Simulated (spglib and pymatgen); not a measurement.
```
CELL_PARAMETERS angstrom
      6.22536     0.00000     0.00000
     -3.11268     5.39132     0.00000
      0.00000     0.00000     8.33862
ATOMIC_POSITIONS crystal
  Tl 0.33333 0.66667 0.82067
  Tl 0.66667 0.33333 0.17933
  Tl 0.00000 0.00000 0.50000
  Tl 0.00000 0.00000 0.00000
  W  0.33333 0.66667 0.31702
  W  0.66667 0.33333 0.68298
  O  0.82229 0.17771 0.75747
  O  0.17771 0.82229 0.24253
  O  0.82229 0.64459 0.75747
  O  0.17771 0.35541 0.24253
  O  0.35541 0.17771 0.75747
  O  0.64459 0.82229 0.24253
  O  0.66667 0.33333 0.46759
  O  0.33333 0.66667 0.53241
```

Task: Give the reciprocal lattice vectors (with 2π) and the volume of the Brillouin zone.

Result: rows in 1/Å:
```
1.0093  0.5827  0.0000
0.0000  1.1654  0.0000
0.0000  0.0000  0.7535
```

Zone volume 0.8863 Å⁻³.

Task: How many irreducible k-points remain of a Γ-centred 4×4×4 mesh, with time reversal?

Result: 13 of 64.

The structure is the DFT-relaxed one (GGA, GGA+U or r2SCAN) of Materials Project entry mp-19341. (spglib and pymatgen; tolerance 0.01 Å.)
